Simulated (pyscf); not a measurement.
CH₄ + H₃C–NH• -> H₃C–NH–CH₃ + H•, a substitution at C (doublet surface; C–H broken, C–N formed). Structures and frequencies: ωB97X-D3(BJ)/def2-SVP in PySCF. Correlated levels are frozen-core, on RHF or UHF. ΔMP2 is the change of the MP2 total energy from the triple- to the quadruple-zeta basis. Energies in kcal/mol from the separated reactants.

Small-basis levels: PySCF, no dispersion term, spherical d functions. AM1 to PM7: differences of heats of formation from MOPAC, which are fitted to 298 K values and so differ in kind from electronic energies by zero-point and thermal terms. GFN2-xTB: tblite. Open shells are spin-unrestricted. 

| level | barrier | reaction energy |
|---|---|---|
| HF/STO-3G | 100.1 | +45.3 |
| HF/3-21G | 77.0 | +29.6 |
| PBE/6-31G* | 48.6 | +22.5 |
| B3LYP/LANL2DZ | 59.9 | +31.7 |
| B3LYP/6-31G* | 58.1 | +28.6 |
| PBE/def2-SVP | 46.9 | +19.7 |
| GFN2-xTB | 39.5 | -2.8 |
| AM1 | 60.1 | +23.9 |
| PM7 | 57.1 | +28.5 |
| CCSD(T)/def2-TZVPP + ΔMP2(QZVPP) | 57.1 | +24.7 |

Against the last row the barrier runs from -17.6 (GFN2-xTB) to +43.0 kcal/mol (HF/STO-3G). CCSD(T)/def2-TZVPP + ΔMP2(QZVPP) has limits of its own. The same reactants have a lower exit, to H₃C–NH₂ + CH₃• (barrier +18.2 kcal/mol at ωB97M-D3(BJ)/def2-TZVP, against +58.1 kcal/mol here). H₃C–NH• lies 7.3 kcal/mol over its isomer •H₂C–NH₂ (electronic energy, ωB97M-D3(BJ)/def2-TZVP). H₃C–NH–CH₃ lies 7.8 kcal/mol over its isomer H₃C–CH₂–NH₂ (electronic energy, ωB97M-D3(BJ)/def2-TZVP). This is the saddle that the search found; another between the same sides may lie lower. The angle at the attacked C is 178°. The CCSD(T) − MP2 part came from the unnamed code, without density fitting, on the same reference. A UHF reference is spin-contaminated (<S²> up to 0.86), which harms MP2 most.
